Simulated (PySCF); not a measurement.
Gas-phase reaction: BF₃ + 2 (HBO₂)₃ → 3 BF(OH)₂ + 2 B₂O₃

Method: PySCF energies plus ideal-gas RRHO corrections (1 bar). S°(298 K) at PBE0/def2-TZVP differs from the NASA 1993 table for (HBO₂)₃ (+10 J/mol/K); whether the harmonic model or the table's entry is off was not settled. † marks an energy on the PBE0/def2-TZVP geometry and frequencies. MP2 and CCSD(T) freeze the core. All species are closed-shell singlets. BF(OH)₂: computed as isolated molecules; such fragments, hydroxides, amides, oligomers or adducts are transient or little studied in the gas. MP2 isn't extrapolated to the basis-set limit; its ΔH°(298 K) is 787.9 kJ in def2-SVP and 802.5 kJ in def2-TZVPP. CCSD(T) isn't extrapolated to the basis-set limit. The harmonic model lacks anharmonicity and excited electronic states, which grow with temperature; levels with a mode under 35 cm⁻¹ are left out. Internal rotation in (HBO₂)₃, BF(OH)₂ is treated as a harmonic vibration of one conformer, which makes the entropy rough. Soft modes under 120 cm⁻¹ make the harmonic entropy rough for B₂O₃.

ΔH° and ΔS° at 298 K: CCSD(T)/def2-SVP† 805 kJ, 428 J/K; HF/def2-TZVP† 854 kJ, 428 J/K; MP2/def2-SVP† 788 kJ, 428 J/K; PBE/def2-TZVP† 754 kJ, 428 J/K; ωB97M-V/def2-TZVP† 833 kJ, 428 J/K.

Task: With the heat capacities included, give log10 K (1 bar) at 500, 600, 800, 1400, 1600 K from CCSD(T)/def2-SVP†, HF/def2-TZVP†, MP2/def2-SVP†, PBE/def2-TZVP†, ωB97M-V/def2-TZVP†.

Result: 
| T (K) | CCSD(T)/def2-SVP† | HF/def2-TZVP† | MP2/def2-SVP† | PBE/def2-TZVP† | ωB97M-V/def2-TZVP† |
|---|---|---|---|---|---|
| 500 | -61.7 | -66.9 | -59.9 | -56.4 | -64.6 |
| 600 | -47.7 | -52.0 | -46.2 | -43.3 | -50.1 |
| 800 | -30.2 | -33.5 | -29.1 | -26.9 | -32.1 |
| 1400 | -8.0 | -9.9 | -7.4 | -6.2 | -9.1 |
| 1600 | -4.4 | -6.0 | -3.9 | -2.8 | -5.3 |
